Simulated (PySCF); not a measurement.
Gas-phase reaction: BH3 + BOF + 4 F → BF3.H2O + BHF2

Method: PySCF energies plus ideal-gas RRHO corrections (1 bar). † marks an energy on the PBE0/def2-TZVP geometry and frequencies; other levels use their own. MP2 freezes the core. 6-31G* has spherical d functions here. Open shells (unrestricted): F (multiplicity 2, electronic degeneracy 6); the rest are closed-shell singlets. Spin-orbit splitting is ignored; it lowers the true energy and changes the entropy of F. B3LYP is the form with VWN-RPA correlation. Adducts (BF3.H2O) have no counterpoise correction, and HF, PBE, BLYP, B3LYP and PBE0 lack dispersion. BF3.H2O: computed as isolated molecules; such fragments, hydroxides, amides, oligomers or adducts are transient or little studied in the gas. MP2 isn't extrapolated to the basis-set limit; its ΔH°(298 K) is -1989.8 kJ in def2-SVP and -2045.0 kJ in def2-TZVPP. The harmonic model lacks anharmonicity and excited electronic states, which grow with temperature; levels with a mode under 35 cm⁻¹ are left out. Internal rotation in BF3.H2O is treated as a harmonic vibration of one conformer, which makes the entropy rough.

ΔH° and ΔS° at 298 K: B3LYP/6-31G* -1934 kJ, -492 J/K; BLYP/def2-TZVP† -1927 kJ, -490 J/K; MP2/def2-TZVPP† -2045 kJ, -490 J/K.

Q: With the heat capacities included, give log10 K (1 bar) at 500, 800, 1000, 1800, 2500 K from B3LYP/6-31G*, BLYP/def2-TZVP†, MP2/def2-TZVPP†.

A: 
```csv
T (K),B3LYP/6-31G*,BLYP/def2-TZVP†,MP2/def2-TZVPP†
500,176.3,175.6,187.9
800,100.3,100.0,107.6
1000,75.0,74.7,80.9
1800,30.0,29.9,33.3
2500,14.3,14.3,16.7
```
